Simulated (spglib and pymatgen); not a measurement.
## Dy3Zn11 in Immm

Space group Immm (No. 71); a = 4.336 Å, b = 8.731 Å, c = 12.812 Å, α = β = γ = 90.00°

```
atom  site  symmetry       x       y       z
----  ----  --------  ------  ------  ------
Dy      2a       mmm  0.0000  0.0000  0.0000
Dy      4i       mm2  0.0000  0.0000  0.2932
Zn      2d       mmm  0.0000  0.5000  0.0000
Zn      4h       m2m  0.0000  0.1829  0.5000
Zn      8l       m..  0.0000  0.3598  0.3426
Zn      8l       m..  0.0000  0.2826  0.1392
```

**Question.** Expand the sites to the full conventional cell.

**Answer.** 28 atoms, in fractional coordinates:

```tsv
atom	x	y	z
Dy	0.0000	0.0000	0.0000
Dy	0.5000	0.5000	0.5000
Dy	0.0000	0.0000	0.2932
Dy	0.0000	0.0000	0.7068
Dy	0.5000	0.5000	0.2068
Dy	0.5000	0.5000	0.7932
Zn	0.0000	0.5000	0.0000
Zn	0.5000	0.0000	0.5000
Zn	0.0000	0.1829	0.5000
Zn	0.0000	0.8171	0.5000
Zn	0.5000	0.3171	0.0000
Zn	0.5000	0.6829	0.0000
Zn	0.0000	0.3598	0.3426
Zn	0.0000	0.3598	0.6574
Zn	0.0000	0.6402	0.3426
Zn	0.0000	0.6402	0.6574
Zn	0.5000	0.1402	0.1574
Zn	0.5000	0.1402	0.8426
Zn	0.5000	0.8598	0.1574
Zn	0.5000	0.8598	0.8426
Zn	0.0000	0.2826	0.1392
Zn	0.0000	0.2826	0.8608
Zn	0.0000	0.7174	0.1392
Zn	0.0000	0.7174	0.8608
Zn	0.5000	0.2174	0.3608
Zn	0.5000	0.2174	0.6392
Zn	0.5000	0.7826	0.3608
Zn	0.5000	0.7826	0.6392
```

Coordinates from mp-1104161 of the Materials Project (computed, not measured). Analysis: spglib and pymatgen, 0.01 Å.
